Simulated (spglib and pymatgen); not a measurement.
```yaml
crystal:
  lattice:
    - [4.50544, 0.00000, 0.00000]
    - [-2.25272, 3.90183, 0.00000]
    - [0.00000, 0.00000, 7.31668]
  atoms:
    - { symbol: Ho, position: [0.00000, 0.00000, 0.98665] }
    - { symbol: Ag, position: [0.33333, 0.66667, 0.38509] }
    - { symbol: Te, position: [0.33333, 0.66667, 0.76687] }
    - { symbol: Te, position: [0.66667, 0.33333, 0.23139] }
```

Give the reciprocal lattice vectors (with 2π) and the volume of the Brillouin zone.

rows in 1/Å:
```
1.3946  0.8052  0.0000
0.0000  1.6103  0.0000
0.0000  0.0000  0.8587
```

Zone volume 1.929 Å⁻³.

How many irreducible k-points remain of a Γ-centred 6×6×3 mesh, with time reversal?

17 of 108.

Structure: Materials Project mp-1223840, relaxed with DFT. (spglib and pymatgen; tolerance 0.01 Å.)
